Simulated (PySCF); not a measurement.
Gas-phase reaction: 2 TaCl5 + O2 = 2 TaOCl3 + 4 Cl

Computed with PySCF and rigid-rotor harmonic-oscillator thermochemistry at 1 bar. † marks an energy on the PBE0/def2-TZVP geometry and frequencies. MP2 and CCSD(T) freeze the core. Open shells (unrestricted): O2 (multiplicity 3), Cl (multiplicity 2, electronic degeneracy 6); the rest are closed-shell singlets. Spin-orbit splitting is ignored; it lowers the true energy and changes the entropy of Cl. B3LYP is the form with VWN-RPA correlation. Ta: scalar-relativistic def2 core potential, no spin-orbit coupling. MP2 isn't extrapolated to the basis-set limit; its ΔH°(298 K) is 365.0 kJ in def2-SVP and 444.6 kJ in def2-TZVPP. CCSD(T) isn't extrapolated to the basis-set limit. The harmonic model lacks anharmonicity and excited electronic states, which grow with temperature; levels with a mode under 35 cm⁻¹ are left out. Soft modes under 120 cm⁻¹ make the harmonic entropy rough for TaCl5, TaOCl3.

ΔH° and ΔS° at 298 K: B3LYP/def2-TZVP† 447 kJ, 379 J/K; BLYP/def2-TZVP† 444 kJ, 379 J/K; CCSD(T)/def2-SVP† 389 kJ, 379 J/K; HF/def2-TZVP† 234 kJ, 379 J/K; M06-2X/def2-TZVP† 501 kJ, 379 J/K; MP2/def2-SVP† 365 kJ, 379 J/K.

Task: With the heat capacities included, give log10 K (1 bar) at 500, 800, 1400, 1800, 2000 K from B3LYP/def2-TZVP†, BLYP/def2-TZVP†, CCSD(T)/def2-SVP†, HF/def2-TZVP†, M06-2X/def2-TZVP†, MP2/def2-SVP†.

Result: 
```
T (K)  B3LYP/def2-TZVP†  BLYP/def2-TZVP†  CCSD(T)/def2-SVP†  HF/def2-TZVP†  M06-2X/def2-TZVP†  MP2/def2-SVP†
-----  ----------------  ---------------  -----------------  -------------  -----------------  -------------
500               -26.9            -26.6              -20.8           -4.7              -32.6          -18.3
800                -9.4             -9.2               -5.6            4.4              -13.0           -4.1
1400                3.0              3.1                5.2           10.9                1.0            6.1
1800                6.7              6.8                8.4           12.8                5.1            9.1
2000                8.0              8.0                9.5           13.5                6.5           10.1
```
